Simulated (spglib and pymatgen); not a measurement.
## MgH₂O₂ in C2

```cif
data_H4Mg2O4
_chemical_formula_sum 'Mg2 H4 O4'
_space_group_name_H-M_alt 'C2'
_space_group_IT_number 5
_space_group_name_Hall 'C 2y'
_cell_length_a 5.51537
_cell_length_b 3.17023
_cell_length_c 4.89032
_cell_angle_alpha 90.000
_cell_angle_beta 94.950
_cell_angle_gamma 90.000
loop_
_atom_site_label
_atom_site_type_symbol
_atom_site_symmetry_multiplicity
_atom_site_Wyckoff_symbol
_atom_site_fract_x
_atom_site_fract_y
_atom_site_fract_z
_atom_site_occupancy
Mg1 Mg 2 a 0.00000 0.03048 0.00000 1
H1 H 4 c 0.30271 0.10972 0.59247 1
O1 O 4 c 0.18740 0.52874 0.21536 1
```

Task: What layers does a cut along (001) meet, and what is the surface unit cell?

Result: Surface mesh 3.170 Å × 3.181 Å, angle 119.9°, area 8.74 Å². The stacking repeats (up to a lateral shift) every 4.872 Å. Layers (atoms within 0.1 Å grouped), per mesh:

| layer | height (Å) | atoms | gap to next (Å) |
|---|---|---|---|
| 1 | 0.00 | O | 0.94 |
| 2 | 0.94 | H | 0.90 |
| 3 | 1.84 | H | 0.94 |
| 4 | 2.77 | O | 1.05 |
| 5 | 3.82 | Mg | 1.05 |

The structure is the DFT-relaxed one (GGA, GGA+U or r2SCAN) of Materials Project entry mp-626143. Worked out with spglib and pymatgen to 0.01 Å.
